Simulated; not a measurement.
Potential energy curve for BN, triplet.

Computed with: CASSCF(8,8)/def2-SVP; MRCISD+Q = FIC MRCISD+Q on CASSCF(8,8)/def2-SVP, frozen core run with an electronic-structure code; NEVPT2 = SC NEVPT2 on CASSCF(8,8)/def2-SVP, frozen core; NEVPT4(SD) = FIC NEVPT4(SD) on CASSCF(8,8)/def2-SVP, frozen core run with an electronic-structure code; UKS-PBE = unrestricted PBE/def2-SVP; UKS-CAM-B3LYP = unrestricted CAM-B3LYP/def2-SVP; FCI = full CI/def2-SVP, frozen core.

All curves are set to zero at 1.32 Å and compared with full CI in the same basis at 1.32, 1.36, 1.40, 1.44, 1.53, 1.61 Å.

Which method stays most parallel to full CI over these points, and which least?

NEVPT4(SD) has the smallest spread and UKS-CAM-B3LYP the largest. In order (eV): NEVPT4(SD) 0.0071, NEVPT2 0.0083, MRCISD+Q 0.0095, UKS-PBE 0.0583, CASSCF(8,8) 0.0716, UKS-CAM-B3LYP 0.3307.

Errors against full CI at some of the points (eV):

| method | 1.61 Å |
|---|---|
| NEVPT4(SD) | 0.007 |
| NEVPT2 | 0.008 |
| MRCISD+Q | 0.009 |
| UKS-PBE | 0.058 |
| CASSCF(8,8) | 0.072 |
| UKS-CAM-B3LYP | 0.331 |

The scan ran from 1.05 to 5.31 Å; beyond the distances shown full CI changes its symmetry label. The unrestricted determinant behind UKS-CAM-B3LYP is spin-contaminated at 1.61 Å (<S²> up to 2.1, against 2.00 for a pure triplet).
